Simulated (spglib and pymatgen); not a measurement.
Space group P4/mmm (No. 123); a = 4.1157 Å, b = 4.1157 Å, c = 8.2188 Å, α = 90.00°, β = 90.00°, γ = 90.00°

| atom | site | symmetry | x | y | z |
|---|---|---|---|---|---|
| Ce | 1a | 4/mmm | 0.0000 | 0.0000 | 0.0000 |
| Y | 1b | 4/mmm | 0.0000 | 0.0000 | 0.5000 |
| Pd | 1c | 4/mmm | 0.5000 | 0.5000 | 0.0000 |
| Pd | 1d | 4/mmm | 0.5000 | 0.5000 | 0.5000 |
| Pd | 4i | 2mm. | 0.0000 | 0.5000 | 0.2482 |

Task: Which lines does a powder of this crystal give with neutron radiation (λ = 1.5401 Å)?

Result: Simulated powder pattern, neutron, λ = 1.5401 Å (kinematic, ideal powder, no thermal factors, coherent scattering alone; the 30 strongest lines at most, above 1 %, up to 2θ = 90°):

```csv
2θ (°),d (Å),I/Imax (%),hkl
37.84,2.375,100,(112)
43.95,2.058,38,(200)
44.02,2.055,19,(004)
63.90,1.455,21,(220)
63.96,1.454,42,(204)
76.72,1.241,66,(312)
76.83,1.239,33,(116)
80.85,1.187,31,(224)
```

Structure: Materials Project mp-1226462, relaxed with DFT. Analysis: spglib and pymatgen, 0.01 Å.
